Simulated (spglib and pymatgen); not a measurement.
**Be4AlCr in P-3m1**

Space group P-3m1 (No. 164); a = b = 4.3067 Å, c = 7.0173 Å, α = β = 90.00°, γ = 120.00°

```
atom  site  symmetry       x       y       z
----  ----  --------  ------  ------  ------
Be      1a      -3m.  0.0000  0.0000  0.0000
Be      1b      -3m.  0.0000  0.0000  0.5000
Be      6i       .m.  0.1685  0.3371  0.2594
Al      2d       3m.  0.6667  0.3333  0.0779
Cr      2d       3m.  0.6667  0.3333  0.4476
```

### Question
Describe the stacking of atomic layers parallel to (110) and the surface mesh of an ideal cut.

### Answer
Surface mesh 7.017 Å × 7.459 Å, angle 90.0°, area 52.35 Å². The stacking repeats (up to a lateral shift) every 2.153 Å. Layers (atoms within 0.1 Å grouped), per mesh:

| layer | height (Å) | atoms | gap to next (Å) |
|---|---|---|---|
| 1 | 0.01 | Be4 | 1.08 |
| 2 | 1.09 | Be4 Al2 Cr2 | 1.08 |

Coordinates from mp-1227359 of the Materials Project (computed, not measured). Analysis: spglib and pymatgen, 0.01 Å.
